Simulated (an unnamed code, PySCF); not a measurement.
The pair A = PH3 (SMILES P) (first 4 atoms), B = C3H8 (SMILES CCC); geometry from B3LYP-D3(BJ)/def2-TZVP.
(charge 0, multiplicity 1):
| atom | x (Å) | y (Å) | z (Å) |
|---|---|---|---|
| P | -0.3439 | -0.0123 | -0.1792 |
| H | 0.0912 | -1.3106 | 0.1888 |
| H | -0.0294 | -0.2000 | -1.5501 |
| H | 0.9072 | 0.5856 | 0.1164 |
| C | 0.2169 | 1.2747 | 3.5337 |
| C | 0.4871 | -0.2275 | 3.5555 |
| C | -0.7931 | -1.0560 | 3.6242 |
| H | 1.1437 | 1.8487 | 3.4745 |
| H | -0.4023 | 1.5488 | 2.6763 |
| H | -0.3135 | 1.5894 | 4.4358 |
| H | 1.1258 | -0.4711 | 4.4097 |
| H | 1.0568 | -0.5090 | 2.6649 |
| H | -0.5791 | -2.1265 | 3.6291 |
| H | -1.3600 | -0.8248 | 4.5294 |
| H | -1.4407 | -0.8477 | 2.7693 |

Cores are frozen in the correlated methods.

Programs: the unnamed code with Gaussian orbitals; PySCF for the dispersion terms. Each number belongs to the level named beside it.

The monomers are drawn apart, rigid, along the line of their centres of mass. Counterpoise-corrected interaction energies (kcal/mol):

```json
[
 {"level": "PBE-D3(BJ)/def2-TZVPPD", "R = 5.063 Å": "-0.5973", "R = 6.347 Å": "-0.1321"},
 {"level": "wB97M-V/def2-TZVPPD", "R = 5.063 Å": "-0.4353", "R = 6.347 Å": "-0.1111"},
 {"level": "CCSD(T)/aug-cc-pV(D+d)Z", "R = 5.063 Å": "-0.4230", "R = 6.347 Å": "-0.1056"}
]
```

**Question.** R is the distance of the centres of mass. Find the local exponent m of E ∝ R⁻ᵐ between the two points.

**Answer.** 
m = ln(E₁/E₂)/ln(R₂/R₁): PBE-D3(BJ)/def2-TZVPPD 6.7; wB97M-V/def2-TZVPPD 6.0; CCSD(T)/aug-cc-pV(D+d)Z 6.1. For scale, two fixed dipoles give m = 3, dipole and quadrupole 4, quadrupoles 5, and dispersion or dipole-induced dipole 6 at long range; at these distances several terms mix, and what is left of overlap and damping shifts m, so it need not match one of them.
